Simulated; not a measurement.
Band structure of InAsF₆ (P1, 8 atoms in the cell).

```
InAsF6
1.0
    3.81934     2.20510     2.61994
   -3.81934     2.20510     2.61994
    0.00000    -4.41019     2.61994
In As F
1 1 6
Direct
  0.00060   0.99774   0.00054
  0.49785   0.49884   0.50276
  0.29755   0.57855   0.22703
  0.70477   0.42076   0.77695
  0.21661   0.30106   0.57623
  0.78043   0.70410   0.42028
  0.58235   0.22436   0.29503
  0.41984   0.77460   0.70117
```

Method: LDA (PW92), PAW files made with PBE (plane waves).

Settings: kpoints.mp_grid.grid = 3 3 3; hamiltonian.xc = lda; hamiltonian.pseudopotentials = {kind: paw} (an earlier, softer set of the program's PAW files); scf.occupations.method = fermi_dirac; scf.occupations.width = 0.02 eV; kpoints.band_path.npoints = 8.

The starting cell comes from a database of computed structures (which also holds hypothetical and non-ambient phases and stackings), without a prior relaxation at this level. Its atoms were displaced at random from the sites of space group no. 148.

Task: Predict the gap along the standard path and the places of the band edges.

Result: The gap along the path is 3.36 eV, from a point between L and Z to L; the smallest direct gap on it is 3.50 eV.

Levels in eV from the top of the valence band on the path, bands 32 to 39:
| point | 32 | 33 | 34 | 35 | 36 | 37 | 38 | 39 |
|---|---|---|---|---|---|---|---|---|
| Γ | -1.85 | -1.82 | -1.63 | -0.98 | 4.07 | 5.96 | 6.48 | 6.50 |
| P | -1.81 | -1.68 | -1.67 | -0.11 | 3.94 | 5.75 | 5.77 | 6.08 |
| Z | -1.83 | -1.68 | -1.67 | -0.10 | 3.92 | 5.75 | 5.77 | 6.11 |
| Q | -1.79 | -1.68 | -1.67 | -0.15 | 3.99 | 5.75 | 5.77 | 6.00 |
| F | -1.86 | -1.69 | -1.64 | -0.04 | 3.98 | 5.41 | 5.57 | 6.53 |
| P1 | -1.81 | -1.68 | -1.67 | -0.11 | 3.94 | 5.75 | 5.77 | 6.08 |
| Q1 | -1.79 | -1.68 | -1.67 | -0.15 | 3.99 | 5.75 | 5.77 | 6.00 |
| L | -1.90 | -1.69 | -1.60 | -0.14 | 3.36 | 5.75 | 6.57 | 6.75 |

Keys are those of the program.
